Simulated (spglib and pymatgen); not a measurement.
Total pair distribution g(r) of the ideal crystal, all pairs weighted alike, broadened by a Gaussian of σ = 0.08 Å:

```
r (Å) | g(r)
      2.0 |  0.00
      2.1 |  0.04
      2.2 | #### 0.53
      2.3 | ############### 1.88
      2.4 | ############## 1.74
      2.5 | #### 0.45
      2.6 | ## 0.27
      2.7 | ###### 0.70
      2.8 | ############## 1.68
      2.9 | ############################## 3.68
      3.0 | ############################## 3.70
      3.1 | ############# 1.54
      3.2 | ####### 0.85
      3.3 | ###### 0.79
      3.4 | ### 0.36
      3.5 | # 0.16
      3.6 | ####### 0.83
      3.7 | ############ 1.54
      3.8 | ###### 0.74
      3.9 | ### 0.37
      4.0 | ######## 0.96
      4.1 | ########### 1.35
      4.2 | ###### 0.70
      4.3 | ## 0.25
      4.4 | #### 0.51
      4.5 | ######## 0.94
      4.6 | ######### 1.14
      4.7 | ######## 1.04
      4.8 | ###### 0.72
      4.9 | ####### 0.88
      5.0 | ########### 1.40
      5.1 | ########### 1.33
      5.2 | ########### 1.34
      5.3 | ######## 1.04
      5.4 | #### 0.48
      5.5 | ##### 0.60
      5.6 | ############ 1.44
      5.7 | ############# 1.64
      5.8 | ######### 1.08
      5.9 | ##### 0.64
      6.0 | ##### 0.63
```

Q: Pick the candidate that matches the pair distribution.
A. Er(NiGe)2, I4/mmm (No. 139), a = b = 4.0142 Å, c = 9.6903 Å, α = β = γ = 90.00°
B. Er3(CoGe2)2, C2/m (No. 12), a = 10.5313 Å, b = 4.0906 Å, c = 7.9015 Å, α = γ = 90.00°, β = 107.60°
C. Er(GeRu)2, I4/mmm (No. 139), a = b = 4.2282 Å, c = 9.7485 Å, α = β = γ = 90.00°
D. Er2CoGe2, C2/m (No. 12), a = 10.2726 Å, b = 4.1372 Å, c = 10.0460 Å, α = γ = 90.00°, β = 117.35°

A: B, Er3(CoGe2)2, C2/m (No. 12), a = 10.5313 Å, b = 4.0906 Å, c = 7.9015 Å, α = γ = 90.00°, β = 107.60°

Other candidates: Er2CoGe2, DFT-relaxed, Materials Project mp-1095140; Er(NiGe)2, DFT-relaxed, Materials Project mp-4865; Er(GeRu)2, DFT-relaxed, Materials Project mp-571296.

Coordinates from mp-1078499 of the Materials Project (computed, not measured). Analysis: spglib and pymatgen, 0.01 Å.
